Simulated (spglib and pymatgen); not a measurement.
# La$_{2}$(MgAg$_{3}$)$_{3}$: one structure

An unreduced description of a crystal follows.

```yaml
crystal:
  lattice:
    - [2.78490, 5.07852, 10.17951]
    - [0.00000, 0.00000, -10.17951]
    - [-2.78490, 5.07852, 10.17951]
  atoms:
    - { symbol: Ag, position: [0.23953, 0.68538, 0.81144] }
    - { symbol: Ag, position: [0.93335, 0.76556, 0.50554] }
    - { symbol: Ag, position: [0.43335, 0.87974, 0.00554] }
    - { symbol: Ag, position: [0.43335, 0.26804, 0.00554] }
    - { symbol: Ag, position: [0.73925, 0.18408, 0.31172] }
    - { symbol: Ag, position: [0.62717, 0.46122, 0.19964] }
    - { symbol: Ag, position: [0.93335, 0.37726, 0.50554] }
    - { symbol: Ag, position: [0.12745, 0.95992, 0.69936] }
    - { symbol: Ag, position: [0.93335, 0.32265, 0.00554] }
    - { symbol: La, position: [0.93335, 0.06997, 0.50554] }
    - { symbol: La, position: [0.43335, 0.57533, 0.00554] }
    - { symbol: Mg, position: [0.93335, 0.82265, 0.00554] }
    - { symbol: Mg, position: [0.43335, 0.82265, 0.50554] }
    - { symbol: Mg, position: [0.43335, 0.32265, 0.50554] }
```

Problem. What is the symmetry of this crystal? Give space group, standard cell and sites.

Solution. Orthorhombic, point group 222, Pearson symbol oS28; the primitive cell holds 14 atoms. Sites, in one of the equivalent choices of origin:

Space group C222 (No. 21); a = 5.5698 Å, b = 10.1570 Å, c = 10.1795 Å, α = β = γ = 90.00°

```csv
atom,site,symmetry,x,y,z
La,4k,..2,0.2500,0.2500,0.7527
Mg,2d,222,0.5000,0.5000,0.5000
Mg,2a,222,0.0000,0.0000,0.0000
Mg,2c,222,0.0000,0.5000,0.5000
Ag,4k,..2,0.2500,0.2500,0.0571
Ag,4k,..2,0.2500,0.2500,0.4454
Ag,8l,1,0.2499,0.0560,0.2507
Ag,2b,222,0.0000,0.5000,0.0000
```

Coordinates from mp-1223267 of the Materials Project (computed, not measured). Worked out with spglib and pymatgen to 0.01 Å.
